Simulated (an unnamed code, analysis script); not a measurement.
## FeSb: which texture of moments is lowest

Do the moments of FeSb prefer to cant? Several patterns are started on spinors.

Method: PBE, PAW set soft_1, in the unnamed code.

The database entry behind the starting cell differs from later determinations by our own check (0.1 to 0.3 % short, probably kX units), so it need not match the best structure at ambient conditions.

## Step 1: The structure

It takes space group P6_3/mmc (No. 194, hexagonal). Conventional cell: a = 4.060 Å, b = 4.060 Å, c = 5.130 Å, α = 90.00°, β = 90.00°, γ = 120.00°. Nearest to Fe lie 2 Fe at 2.56 Å and 6 Sb at 2.67 Å. Nearest to Sb lie 6 Fe at 2.67 Å. Farther neighbours are not listed.

The cell of this run holds 8 atoms, 4 of them with a starting moment; values «a cell» refer to the cell of the run in question.

## Step 2: Starting state

First a free collinear run, to see which state the typed moments lead to.

input.yaml reads:

```yaml
crystal:
  lattice:
    - [4.06, 0.0, 0.0]
    - [-2.03, 3.5160631394, 0.0]
    - [0.0, 0.0, 10.26]
  atoms:
    - { symbol: Fe, position: [0.0, 0.0, 0.0], spin: 2.8 }
    - { symbol: Fe, position: [0.0, 0.0, 0.5], spin: 2.8 }
    - { symbol: Fe, position: [0.0, 0.0, 0.25], spin: 2.8 }
    - { symbol: Fe, position: [0.0, 0.0, 0.75], spin: 2.8 }
    - { symbol: Sb, position: [0.3333333333, 0.6666666667, 0.125] }
    - { symbol: Sb, position: [0.3333333333, 0.6666666667, 0.625] }
    - { symbol: Sb, position: [0.6666666667, 0.3333333333, 0.375] }
    - { symbol: Sb, position: [0.6666666667, 0.3333333333, 0.875] }
magnetization:
  spin_polarized: true
kpoints:
  mp_grid: { grid: [6, 6, 4] }
hamiltonian:
  xc: pbe
  pseudopotentials: { kind: paw, paw: { folder: soft_1 } }
scf:
  occupations: { method: fermi_dirac, width: 0.05 }
  max_iter: 120
  convergence: { dr2_threshold: 1.0e-08 }
  lower_state_search: "off"
output:
  write_density: true
  write_potential: true
  elf: true
  volumetric_format: npy
```

Launch:

```console
$ dft run input.yaml --threads 2 --pin off --max-ram 5632MiB --backend cpu --events-out ev --progress --plain --runs-dir out
```

Numbers of over 12 decimals in the logs are rounded to 6 here.

What it wrote:

```text
Engine: dft, aarch64-unknown-linux-gnu
Pseudopotentials: kind: paw
Pseudopotential: Fe, paw, valence charge 16, recommended cutoff 420 eV (normal), soft_1/Fe.paw
Pseudopotential: Sb, paw, valence charge 15, recommended cutoff 420 eV (normal), soft_1/Sb.paw
Functional definition: PBE
  parameter kappa = 0.804
  parameter beta = 0.066725
  exchange = pbe_x(kappa = kappa, mu = beta*pi^2/3)
  correlation = pbe_c(beta = beta)
Crystal: 8 atoms, lattice volume = 146.464 Å³
Basis set: ecut = 420 eV, 2867 PW (Γ)
Bands: 82, of which v1, the nominal top of the filled ones, is band 62 counted from 1 (61 counted from 0)
Symmetry: 48 space group operations
Space group: P63/mmc (ITA 194), of the structure as read, at distance tolerance 5.3e-5 Å
Magnetic group: BNS 194.263 (UNI 1493), of the structure as read, at distance tolerance 5.3e-5 Å
k-points: 21 of 144
Non-local potential: Fe, projectors of the file, l = 0: 3, l = 1: 2, l = 2: 3, l = 3: 1
Non-local potential: Sb, projectors of the file, l = 0: 2, l = 1: 2, l = 2: 2, l = 3: 1
PAW form: soft (Blöchl's): semilocal exchange-correlation on the pseudo side does not see the compensation charge
PAW one-centre angular grid: Fe, 590 points (default); XC on 64 Gauss nodes
PAW one-centre angular grid: Sb, 590 points (default); XC on 64 Gauss nodes
Initial density: superposition of atomic densities (chi_scale 0.1, normalization cell)
Starting moments: Σ|m| = 11.2 μB on 4 of 8 sites
Initial wavefunctions: pseudopotential atomic-orbital guess
Functional: x = pbe(κ = 0.804, μ = 0.219515), c = pbe(β = 0.066725)
SCF iter   1: F=—  HF=-43863.298824 eV  |F-HF|=—  |Δ(HF+E_count)|=         —  Δρ=1.20e-1 (↑2.65e-2 ↓1.20e-1)  dr2=3.29e1  dr2_m=5.01e0  M=6.188 μB ∫|m|=7.336 μB  β_m=0.30  ethr=3.10e-3  ⟨swp⟩=5.5  Hψ=12550  notcnv=0  defer=54
preconditioner: auto → Kerker (q_TF=auto, 2.654 Å⁻¹)  [metal: Δε(μ)=0.038 eV  Ē_g=18.386 eV  σ=0.050 eV  W_gap=0.18  n_scr=50 (ndim 8)  ℏωp=29.4 eV  f_vac=0.000  D(μ)=7.60/eV (n_scr^D=64)]
spin=Collinear: Kerker preconditioning applied to the charge; magnetization (m = ρ↑ − ρ↓) channel mixes plain (no charge-response kernel on spin).
SCF iter   2: F=—  HF=-43860.718173 eV  |F-HF|=—  |Δ(HF+E_count)|=    2.58e0  Δρ=5.68e-2 (↑5.68e-2 ↓1.93e-2)  dr2=3.26e0  dr2_m=1.21e0  M=7.382 μB ∫|m|=8.469 μB  β_m=0.30  ethr=3.10e-3  ⟨swp⟩=3.0  Hψ=7181  notcnv=0  defer=405
SCF iter   3: F=—  HF=-43860.280922 eV  |F-HF|=—  |Δ(HF+E_count)|=   4.37e-1  Δρ=3.02e-2 (↑2.92e-2 ↓3.02e-2)  dr2=2.39e0  dr2_m=9.15e-1  M=6.888 μB ∫|m|=8.087 μB  β_m=0.30  ethr=2.63e-3  ⟨swp⟩=2.2  Hψ=5069  notcnv=0  defer=380
SCF iter   4: F=—  HF=-43859.821383 eV  |F-HF|=—  |Δ(HF+E_count)|=   4.60e-1  Δρ=1.54e-2 (↑1.54e-2 ↓9.64e-3)  dr2=2.57e-1  dr2_m=1.73e-1  M=7.341 μB ∫|m|=8.540 μB  β_m=1.00  ethr=1.93e-3  ⟨swp⟩=2.8  Hψ=4802  notcnv=0  defer=378
SCF iter   5: F=—  HF=-43859.870003 eV  |F-HF|=—  |Δ(HF+E_count)|=   4.86e-2  Δρ=6.77e-3 (↑6.77e-3 ↓2.92e-3)  dr2=1.06e-1  dr2_m=1.41e-2  M=7.073 μB ∫|m|=8.455 μB  β_m=0.30  ethr=2.08e-4  ⟨swp⟩=2.6  Hψ=5733  notcnv=0  defer=380
SCF iter   6: F=—  HF=-43859.858052 eV  |F-HF|=—  |Δ(HF+E_count)|=   1.20e-2  Δρ=5.76e-3 (↑4.97e-3 ↓5.76e-3)  dr2=6.35e-3  dr2_m=3.62e-2  M=6.876 μB ∫|m|=8.276 μB  β_m=0.30  ethr=8.52e-5  ⟨swp⟩=2.2  Hψ=4660  notcnv=0  defer=380
Mixer restart at iter 6: flushing history
spin-set hold released at iteration 6 (site moments contracting): the magnetisation degrees of freedom join the quasi-Newton model from the next iteration; the mixer history was flushed
SCF iter   7: F=—  HF=-43859.868303 eV  |F-HF|=—  |Δ(HF+E_count)|=   1.03e-2  Δρ=6.13e-3 (↑4.98e-3 ↓6.13e-3)  dr2=5.93e-3  dr2_m=3.99e-2  M=6.771 μB ∫|m|=8.170 μB  β_m=0.35  ethr=5.12e-6  ⟨swp⟩=2.2  Hψ=5192  notcnv=0  defer=380
SCF iter   8: F=—  HF=-43859.900627 eV  |F-HF|=—  |Δ(HF+E_count)|=   3.23e-2  Δρ=5.55e-3 (↑5.55e-3 ↓3.31e-3)  dr2=7.08e-3  dr2_m=2.56e-2  M=6.454 μB ∫|m|=7.826 μB  β_m=0.66  ethr=4.78e-6  ⟨swp⟩=2.0  Hψ=6123  notcnv=0  defer=380
SCF iter   9: F=—  HF=-43859.927502 eV  |F-HF|=—  |Δ(HF+E_count)|=   2.69e-2  Δρ=7.09e-3 (↑1.07e-3 ↓7.09e-3)  dr2=8.58e-2  dr2_m=1.58e-2  M=5.978 μB ∫|m|=7.339 μB  β_m=0.62  ethr=4.78e-6  ⟨swp⟩=2.3  Hψ=6247  notcnv=0  defer=382
SCF iter  10: F=—  HF=-43859.920210 eV  |F-HF|=—  |Δ(HF+E_count)|=   7.29e-3  Δρ=1.80e-3 (↑1.80e-3 ↓1.09e-3)  dr2=8.59e-3  dr2_m=4.67e-4  M=5.844 μB ∫|m|=7.143 μB  β_m=0.76  ethr=4.78e-6  ⟨swp⟩=2.3  Hψ=6503  notcnv=0  defer=382
SCF iter  11: F=—  HF=-43859.920491 eV  |F-HF|=—  |Δ(HF+E_count)|=   2.81e-4  Δρ=8.18e-4 (↑8.18e-4 ↓6.52e-4)  dr2=2.46e-3  dr2_m=8.46e-5  M=5.825 μB ∫|m|=7.115 μB  β_m=0.88  ethr=4.78e-6  ⟨swp⟩=1.2  Hψ=3657  notcnv=0  defer=382
SCF iter  12: F=—  HF=-43859.920323 eV  |F-HF|=—  |Δ(HF+E_count)|=   1.69e-4  Δρ=1.72e-4 (↑1.72e-4 ↓1.26e-4)  dr2=7.19e-5  dr2_m=4.77e-6  M=5.794 μB ∫|m|=7.076 μB  β_m=0.83  ethr=1.98e-6  ⟨swp⟩=2.0  Hψ=3624  notcnv=0  defer=382
SCF iter  13: F=—  HF=-43859.920324 eV  |F-HF|=—  |Δ(HF+E_count)|=   1.30e-6  Δρ=1.35e-4 (↑7.72e-5 ↓1.35e-4)  dr2=5.67e-5  dr2_m=2.26e-6  M=5.799 μB ∫|m|=7.081 μB  β_m=0.91  ethr=5.80e-8  ⟨swp⟩=2.1  Hψ=3848  notcnv=0  defer=382
SCF iter  14: F=—  HF=-43859.920312 eV  |F-HF|=—  |Δ(HF+E_count)|=   1.18e-5  Δρ=1.19e-5 (↑1.19e-5 ↓7.57e-6)  dr2=6.00e-7  dr2_m=3.14e-8  M=5.800 μB ∫|m|=7.081 μB  β_m=0.94  ethr=4.57e-8  ⟨swp⟩=2.0  Hψ=3586  notcnv=0  defer=382
SCF iter  15: F=—  HF=-43859.920317 eV  |F-HF|=—  |Δ(HF+E_count)|=   4.72e-6  Δρ=1.29e-5 (↑1.16e-5 ↓1.29e-5)  dr2=9.72e-7  dr2_m=3.25e-9  M=5.800 μB ∫|m|=7.080 μB  β_m=0.94  ethr=4.84e-10  ⟨swp⟩=2.1  Hψ=5326  notcnv=0  defer=382
SCF iter  16: F=—  HF=-43859.920317 eV  |F-HF|=—  |Δ(HF+E_count)|=   4.74e-8  Δρ=2.16e-6 (↑1.78e-6 ↓2.16e-6)  dr2=2.09e-8  dr2_m=1.78e-9  M=5.800 μB ∫|m|=7.080 μB  β_m=0.97  ethr=4.84e-10  ⟨swp⟩=2.0  Hψ=3587  notcnv=0  defer=382
SCF iter  17: F=-43859.920317 eV  HF=-43859.920317 eV  |F-HF|=2.18e-9  |Δ(HF+E_count)|=   8.02e-9  Δρ=8.19e-7 (↑8.19e-7 ↓7.61e-7)  dr2=2.80e-9  dr2_m=3.83e-11  M=5.800 μB ∫|m|=7.080 μB  ethr=8.06e-12  ⟨swp⟩=10.1  Hψ=12460  notcnv=0
SCF 1 converged in 17 iterations: F = -43859.920317 eV  dr2 = 2.80e-9
  greatest PAW one-centre occupation: 1.001 electrons in one spin orbital (limit 2), on the Fe atom at site 3 (counted from 0), in its partial waves of l = 1
SCF converged after 17 iterations
Magnetization: 5.7999 μB (64.8999 up, 59.1001 down)
Absolute magnetization: 7.0830 μB (∫|ρ↑−ρ↓|, with the PAW one-centre terms)
Spin contamination: 0.2333 ħ² per cell (⟨S²⟩ above its minimum at these occupations)
Per-site moments (μB) at R_I (Å): [(1.577546, 1.058062), (1.577546, 1.0580625), (1.577546, 1.0580625), (1.577546, 1.058062), (-0.069554, 1.102181), (-0.069554, 1.102181), (-0.069554, 1.102181), (-0.069554, 1.102181)]
Free energy (F): -43859.920317 eV
Harris-Foulkes:  -43859.920317 eV  (|F-HF|=2.18e-9)
Internal energy: -43859.841666 eV  (E = F + TS)
E sigma→0 (E₀):  -43859.880991 eV
Entropy (-TS):   -0.078651 eV (-9.831 meV/atom)
Fermi energy:    14.413447 eV
--- Per-component energies (eV) ---
  E_band       = -1507.246225
  E_kinetic    = 1981.885432
  E_local      = -16108.510456  (includes V_loc(G=0)·N_el)
  E_nonlocal   = 2731.977670
  E_hartree    = 6786.709318
  E_xc         = -835.292336
  E_vxc        = -929.156598  (∫ρ·V_xc dr)
  E_paw        = -23718.648600  (= ΣΔE_a)
  E_vpaw       = -2756.851247  (= ΣTr[D̂ρ^β])
  E_aug_tail   = -0.003563  (compensation charges beyond the density's cutoff)
  E_ewald      = -14697.959132
  E_smearing   = -0.078651  (= −TS)
  E_closure    = -0.000000  (closes the sum)
  Σ components = -43859.920317   (vs F -43859.920317, Δ=0.00e0)
--- Band table (eV; the first three rows and the last of 42) ---
  k-point 0 ↑: bands = [... 58 lower, 13.3844, 13.3844, 14.8464, 14.8464, 15.0551, 15.0551, 15.1972, 16.7636, ... 16 higher]
  k-point 1 ↑: bands = [... 58 lower, 13.2542, 13.2542, 14.5277, 15.0474, 15.2824, 15.2824, 15.7489, 16.3143, ... 16 higher]
  k-point 2 ↑: bands = [... 58 lower, 13.0208, 13.0208, 14.7306, 14.7306, 15.7762, 15.7762, 15.7762, 15.7762, ... 16 higher]
  k-point 20 ↓: bands = [... 58 lower, 14.3046, 14.3046, 15.0487, 15.0487, 15.0487, 15.0487, 15.1307, 15.1307, ... 16 higher]
```

It took 23 s on 2 threads of Arm Neoverse V2, shared host; peak memory 0.64 GiB; 45 s of CPU time.

The column dr2 measures how far the density is from self-consistency, as an energy; F and HF (Harris–Foulkes) agree once it is small.

Spin moment in the atom's sphere by atom:

```csv
atom,spin moment in the atom's sphere (μB)
Fe1,1.58
Fe2,1.58
Fe3,1.58
Fe4,1.58
Sb5,-0.07
Sb6,-0.07
Sb7,-0.07
Sb8,-0.07
```

Tables count atoms from 1; parts of the log count from 0.

The run ends ferromagnetic, with a net moment of 5.8 μB a cell. Only this order was typed.

Spin density in the ac plane at fractional y = 0.000, with atoms of Fe within 0.2 Å of it.

Ten even steps from '0' (0.0 e/Å³) to '9' (2.7 e/Å³), each cell a mean:
```
64000000000015
00000000000000
00000000000000
00000000000000
21000000000012
95100000000027
64000000000015
00000000000000
00000000000000
00000000000000
21000000000012
95100000000027
64000000000015
00000000000000
00000000000000
00000000000000
21000000000012
95100000000027
64000000000015
00000000000000
00000000000000
00000000000000
21000000000012
95100000000027
```
Columns run along a (4.1 Å), rows up along c (10.3 Å). Atoms in or near the plane, at fractional coordinates: Fe at (0.00, 0.00), Fe at (0.00, 0.50), Fe at (0.00, 0.25), Fe at (0.00, 0.75).

Valence density in the ac plane at fractional y = 0.000, with atoms of Fe within 0.2 Å of it. It is the smooth field of the valence electrons, not physical close to the nuclei.

Ten steps, logarithmic in the rise over the least value, from '0' (0 e/Å³) to '9' (26 e/Å³), each cell a mean:
```
97410000000268
43100000000124
11000000000001
21000000000011
76210000000146
98520000001279
97410000000268
43100000000124
11000000000001
21000000000011
76210000000146
98520000001279
97410000000268
43100000000124
11000000000001
21000000000011
76210000000146
98520000001279
97410000000268
43100000000124
11000000000001
21000000000011
76210000000146
98520000001279
```
Columns run along a (4.1 Å), rows up along c (10.3 Å). Atoms in or near the plane, at fractional coordinates: Fe at (0.00, 0.00), Fe at (0.00, 0.50), Fe at (0.00, 0.25), Fe at (0.00, 0.75).

ELF in the ac plane at fractional y = 0.000, with atoms of Fe within 0.2 Å of it. It is the smooth field of the valence electrons, not physical close to the nuclei.

Values, 24 rows by 14 columns, each cell a mean:
```
0.72 0.55 0.28 0.18 0.26 0.33 0.34 0.34 0.34 0.32 0.21 0.20 0.38 0.61
0.30 0.24 0.18 0.24 0.39 0.43 0.40 0.39 0.41 0.43 0.33 0.21 0.19 0.26
0.27 0.27 0.33 0.42 0.49 0.46 0.40 0.39 0.42 0.47 0.47 0.39 0.30 0.27
0.24 0.22 0.25 0.34 0.46 0.45 0.40 0.39 0.42 0.46 0.43 0.31 0.22 0.23
0.47 0.36 0.20 0.19 0.32 0.39 0.38 0.37 0.39 0.38 0.26 0.18 0.25 0.40
0.86 0.68 0.34 0.20 0.23 0.30 0.31 0.30 0.31 0.29 0.20 0.23 0.46 0.75
0.72 0.55 0.28 0.18 0.26 0.33 0.34 0.34 0.34 0.32 0.21 0.20 0.38 0.61
0.30 0.24 0.18 0.24 0.39 0.43 0.40 0.39 0.41 0.43 0.33 0.21 0.19 0.26
0.27 0.27 0.33 0.42 0.49 0.46 0.40 0.39 0.42 0.47 0.47 0.39 0.30 0.27
0.24 0.22 0.25 0.34 0.46 0.45 0.40 0.39 0.42 0.46 0.42 0.31 0.22 0.23
0.47 0.36 0.20 0.19 0.32 0.39 0.38 0.37 0.39 0.38 0.26 0.18 0.25 0.40
0.86 0.68 0.34 0.20 0.23 0.30 0.31 0.30 0.31 0.29 0.20 0.23 0.46 0.75
0.72 0.55 0.28 0.18 0.26 0.33 0.34 0.34 0.34 0.32 0.21 0.20 0.38 0.61
0.30 0.24 0.18 0.24 0.39 0.43 0.40 0.39 0.41 0.43 0.33 0.21 0.19 0.26
0.27 0.27 0.33 0.42 0.49 0.46 0.40 0.39 0.42 0.47 0.47 0.39 0.30 0.27
0.24 0.22 0.25 0.34 0.46 0.45 0.40 0.39 0.42 0.46 0.43 0.31 0.22 0.23
0.47 0.36 0.20 0.19 0.32 0.39 0.38 0.37 0.39 0.38 0.26 0.18 0.25 0.40
0.86 0.68 0.34 0.20 0.23 0.30 0.31 0.30 0.31 0.29 0.20 0.23 0.46 0.75
0.72 0.55 0.28 0.18 0.26 0.33 0.34 0.34 0.34 0.32 0.21 0.20 0.38 0.61
0.30 0.24 0.18 0.24 0.39 0.43 0.40 0.39 0.41 0.43 0.33 0.21 0.19 0.26
0.27 0.27 0.33 0.42 0.49 0.46 0.40 0.39 0.42 0.47 0.47 0.39 0.30 0.27
0.24 0.22 0.25 0.34 0.46 0.45 0.40 0.39 0.42 0.46 0.42 0.31 0.22 0.23
0.47 0.36 0.20 0.19 0.32 0.39 0.38 0.37 0.39 0.38 0.26 0.18 0.25 0.40
0.86 0.68 0.34 0.20 0.23 0.30 0.31 0.30 0.31 0.29 0.20 0.23 0.46 0.75
```
Columns run along a (4.1 Å), rows up along c (10.3 Å). Atoms in or near the plane, at fractional coordinates: Fe at (0.00, 0.00), Fe at (0.00, 0.50), Fe at (0.00, 0.25), Fe at (0.00, 0.75).

## Step 3: Mesh refined

Levels at the Fermi energy are partly filled, so moments and energy differences can hang on the k-mesh, and the state is solved again on a denser one.

input.yaml, the sections that differ from step 2:

```yaml
crystal:
  lattice:
    - [4.06, 0.0, 0.0]
    - [-2.03, 3.5160631394, 0.0]
    - [0.0, 0.0, 10.26]
  atoms:
    - { symbol: Fe, position: [0.0, 0.0, 0.0], spin: 1.58 }
    - { symbol: Fe, position: [0.0, 0.0, 0.5], spin: 1.58 }
    - { symbol: Fe, position: [0.0, 0.0, 0.25], spin: 1.58 }
    - { symbol: Fe, position: [0.0, 0.0, 0.75], spin: 1.58 }
    - { symbol: Sb, position: [0.3333333333, 0.6666666667, 0.125] }
    - { symbol: Sb, position: [0.3333333333, 0.6666666667, 0.625] }
    - { symbol: Sb, position: [0.6666666667, 0.3333333333, 0.375] }
    - { symbol: Sb, position: [0.6666666667, 0.3333333333, 0.875] }
kpoints:
  mp_grid: { grid: [11, 11, 4] }
basis:
  ecutwfc: 420.0
checkpoint:
  read: start
  write: ck
  compress: false
  write_wavefunctions: false
  write_every: 100000
# magnetization, hamiltonian, scf: as in step 2
# output: removed
```

Launch:

```console
$ dft run input.yaml --threads 4 --pin off --max-ram 11264MiB --backend cpu --events-out ev --progress --plain --runs-dir out
```

What it wrote:

```text
[...]
Per-site moments (μB) at R_I (Å): [(1.595297, 1.058062), (1.595297, 1.0580625), (1.595297, 1.0580625), (1.595297, 1.058062), (-0.068420, 1.102181), (-0.068420, 1.102181), (-0.068420, 1.102181), (-0.068420, 1.102181)]
Free energy (F): -43859.916138 eV
[...]
Internal energy: -43859.835033 eV  (E = F + TS)
E sigma→0 (E₀):  -43859.875586 eV
Entropy (-TS):   -0.081105 eV (-10.138 meV/atom)
Fermi energy:    14.415339 eV
[...]
[key lines of the parts left out:]
SCF converged after 9 iterations
Magnetization: 5.8867 μB (64.9434 up, 59.0566 down)
```

Run time: 19 s. Hardware: 4 threads; peak memory 0.96 GiB.

Spin moment in the atom's sphere by atom:

```csv
atom,spin moment in the atom's sphere (μB)
Fe1,1.60
Fe2,1.60
Fe3,1.60
Fe4,1.60
Sb5,-0.07
Sb6,-0.07
Sb7,-0.07
Sb8,-0.07
```

The run ends ferromagnetic, with a net moment of 5.89 μB a cell, against 5.8 μB on the first mesh.

Signs and angles in the names of the patterns follow the order of the magnetic atoms in the input, which need not be their order in space.

In the spinor runs that follow the search for lower states is off.

## Step 4: Start: ferro

The parallel pattern comes first.

input.yaml, the sections that differ from step 3:

```yaml
crystal:
  lattice:
    - [4.06, 0.0, 0.0]
    - [-2.03, 3.5160631394, 0.0]
    - [0.0, 0.0, 10.26]
  atoms:
    - { symbol: Fe, position: [0.0, 0.0, 0.0], spin: 1.6, spin_axis: [0.0, 0.0, 1.0] }
    - { symbol: Fe, position: [0.0, 0.0, 0.5], spin: 1.6, spin_axis: [0.0, 0.0, 1.0] }
    - { symbol: Fe, position: [0.0, 0.0, 0.25], spin: 1.6, spin_axis: [0.0, 0.0, 1.0] }
    - { symbol: Fe, position: [0.0, 0.0, 0.75], spin: 1.6, spin_axis: [0.0, 0.0, 1.0] }
    - { symbol: Sb, position: [0.3333333333, 0.6666666667, 0.125] }
    - { symbol: Sb, position: [0.3333333333, 0.6666666667, 0.625] }
    - { symbol: Sb, position: [0.6666666667, 0.3333333333, 0.375] }
    - { symbol: Sb, position: [0.6666666667, 0.3333333333, 0.875] }
magnetization:
  noncollinear: true
# kpoints, hamiltonian, scf, basis: as in step 3
# checkpoint: removed
```

Launch:

```console
$ dft run input.yaml --threads 2 --pin off --max-ram 5632MiB --backend cpu --events-out ev --progress --plain --runs-dir out
```

What it wrote:

```text
[...]
Crystal: 8 atoms, lattice volume = 146.464 Å³
Basis set: ecut = 420 eV, 2867 PW (Γ)
Bands: 150, of which v1, the nominal top of the filled ones, is band 124 counted from 1 (123 counted from 0)
Symmetry: 48 space group operations + 48 with time reversal
Moments: of one size on atoms that these operations exchange, one fixing the others by the rotation that the starting moments gave each, and all in one plane where the starting moments lie in one or along one axis (crystal.symmetry.detect: false holds none)
k-points: 48 of 484
[...]
Starting moments: Σ|m| = 6.4 μB on 4 of 8 sites
[...]
SCF iter   1: F=—  HF=-43864.966961 eV  |F-HF|=—  |Δ(HF+E_count)|=         —  Δρ=1.43e-1  dr2=4.31e1  dr2_m=9.64e-1  ethr=3.10e-3  |M|=4.00e0 ∫|m|=4.80e0 μB  |m|>n=0.0e0 m-floor=0.0e0 τ_xc=0.0e0  β_m=0.30  ⟨swp⟩=5.9  Hψ=25934  notcnv=0  defer=16
[...]
spin=Noncollinear: Kerker preconditioning applied to the charge; magnetization (m_x, m_y, m_z) channels mix plain (no charge-response kernel on spin).
SCF iter   2: F=—  HF=-43861.378122 eV  |F-HF|=—  |Δ(HF+E_count)|=    3.59e0  Δρ=7.53e-2  dr2=4.71e0  dr2_m=9.80e-2  ethr=3.10e-3  |M|=5.16e0 ∫|m|=5.95e0 μB  |m|>n=0.0e0 m-floor=0.0e0 τ_xc=0.0e0  β_m=1.00  ⟨swp⟩=3.0  Hψ=15056  notcnv=0  defer=608
[...]
SCF iter  18: F=-43859.916138 eV  HF=-43859.916138 eV  |F-HF|=4.22e-10  |Δ(HF+E_count)|=  9.31e-10  Δρ=6.96e-7  dr2=5.01e-10  dr2_m=9.17e-11  ethr=8.06e-12  |M|=5.89e0 ∫|m|=7.15e0 μB  |m|>n=0.0e0 m-floor=0.0e0 τ_xc=0.0e0  ⟨swp⟩=2.2  Hψ=13413  notcnv=0
SCF 1 converged in 18 iterations: F = -43859.916138 eV  dr2 = 5.01e-10
[...]
SCF converged after 18 iterations
Stability not checked: this state was not tested for a lower state beside it, because this non-collinear magnet's GGA is evaluated by the locally collinear projection, under which the energy is not smooth in the magnetisation (locally_collinear_gga; see scf.lower_state_search)
Magnetization: |M| = 5.8867 μB,  M = (+0.0000, +0.0000, +5.8867) μB
Absolute magnetization: 7.1481 μB (∫|m|, with the PAW one-centre terms)
Moment direction: held on its axis by an average over the rotations of spin about it
  site 0: m = (+0.0000, +0.0000, +1.5953) μB, |m| = 1.5953 μB  (R = 1.06 Å)
  site 1: m = (+0.0000, +0.0000, +1.5953) μB, |m| = 1.5953 μB  (R = 1.06 Å)
  site 2: m = (+0.0000, +0.0000, +1.5953) μB, |m| = 1.5953 μB  (R = 1.06 Å)
  site 3: m = (+0.0000, +0.0000, +1.5953) μB, |m| = 1.5953 μB  (R = 1.06 Å)
  site 4: m = (+0.0000, +0.0000, -0.0684) μB, |m| = 0.0684 μB  (R = 1.10 Å)
  site 5: m = (+0.0000, +0.0000, -0.0684) μB, |m| = 0.0684 μB  (R = 1.10 Å)
  site 6: m = (+0.0000, +0.0000, -0.0684) μB, |m| = 0.0684 μB  (R = 1.10 Å)
  site 7: m = (+0.0000, +0.0000, -0.0684) μB, |m| = 0.0684 μB  (R = 1.10 Å)
Free energy (F): -43859.916138 eV
[...]
Internal energy: -43859.835033 eV  (E = F + TS)
E sigma→0 (E₀):  -43859.875586 eV
Entropy (-TS):   -0.081105 eV (-10.138 meV/atom)
Fermi energy:    14.415354 eV
[...]
```

Wall time 2.9 min (2 threads); peak memory 1.8 GiB; 5.8 min of CPU time.

It ends ferromagnetic; the largest site carries 1.60 μB.

Spin moment in the atom's sphere by atom:

```csv
atom,x (μB),y (μB),z (μB),size
Fe1,0.00,0.00,1.60,1.60
Fe2,0.00,0.00,1.60,1.60
Fe3,0.00,0.00,1.60,1.60
Fe4,0.00,0.00,1.60,1.60
Sb5,0.00,0.00,-0.07,0.07
Sb6,0.00,0.00,-0.07,0.07
Sb7,0.00,0.00,-0.07,0.07
Sb8,0.00,0.00,-0.07,0.07
```

(Continued in part 2 of 2.)

[Logs and program files are shortened in this print: banners, set-up blocks, solver, clock and traceback lines can be left out without a mark of their own.]

[Logs are printed without paths, hosts, clocks, repeated set-up lines and the standing remarks that a program may print on its own settings, such as how far it seeks lower states.]

[Hosts, paths, dates, database ids (printed as entryN), source tags and the programs' standing remarks are cut or masked in the printed files.]
